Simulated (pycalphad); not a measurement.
CALPHAD calculation (pycalphad, COST 507 light-alloy database (1999)), 1 atm. The data set is of 1999 and partly superseded. Diffusion is slow at the low end, where real alloys seldom reach equilibrium.

# Ti-2.41Nb (at.%): equilibrium cooling sequence

```json
[
 {"T (°C)": "1672.1", "phases above": "liquid", "phases below": "bcc + liquid"},
 {"T (°C)": "1671.5", "phases above": "bcc + liquid", "phases below": "bcc"},
 {"T (°C)": "839.2", "phases above": "bcc", "phases below": "bcc + hcp"}
]
```

Changes were sought between steps of 100 K, so a narrower field can be missed.
